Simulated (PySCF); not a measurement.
Gas-phase reaction: 2 C₃H₆ (propylene) = 2 C₃H₅ (allyl) + H₂

Energies from PySCF, thermal terms from the rigid-rotor harmonic-oscillator model, ideal gas at 1 bar. Table values come from the NASA 1993 polynomials. S°(298 K) at PBE0/def2-TZVP differs from the NASA 1993 table for C₃H₅ (allyl) (-17 J/mol/K); whether the harmonic model or the table's entry is off was not settled. † marks an energy on the PBE0/def2-TZVP geometry and frequencies. MP2 and CCSD(T) freeze the core. Open shells (unrestricted): C₃H₅ (allyl) (multiplicity 2); the rest are closed-shell singlets. MP2 isn't extrapolated to the basis-set limit; its ΔH°(298 K) is 354.2 kJ in def2-SVP and 356.8 kJ in def2-TZVPP. CCSD(T) isn't extrapolated to the basis-set limit; its ΔH°(298 K) is 299.9 kJ in def2-SVP and 297.0 kJ in def2-TZVPP. The harmonic model lacks anharmonicity and excited electronic states, which grow with temperature; levels with a mode under 35 cm⁻¹ are left out. Internal rotation in C₃H₆ (propylene) is treated as a harmonic vibration of one conformer, which makes the entropy rough. The table's entry may be an old estimate for C₃H₅ (allyl) (not checked at source). Warning, spin contamination: C₃H₅ (allyl) (CCSD(T)/def2-SVP†, HF/def2-TZVP†, MP2/def2-TZVPP†).

| level | ΔH°(298 K), kJ | minus table | ΔG°(1000 K), kJ |
|---|---|---|---|
| table | 298.6 | - | 140.6 |
| BLYP/def2-TZVP† | 250.5 | -48.1 | 122.4 |
| CCSD(T)/def2-SVP† | 299.9 | 1.3 | 171.8 |
| HF/def2-TZVP† | 164.8 | -133.8 | 36.7 |
| MP2/def2-TZVPP† | 356.8 | 58.2 | 228.7 |
| PBE0/def2-QZVP† | 278.9 | -19.7 | 150.8 |
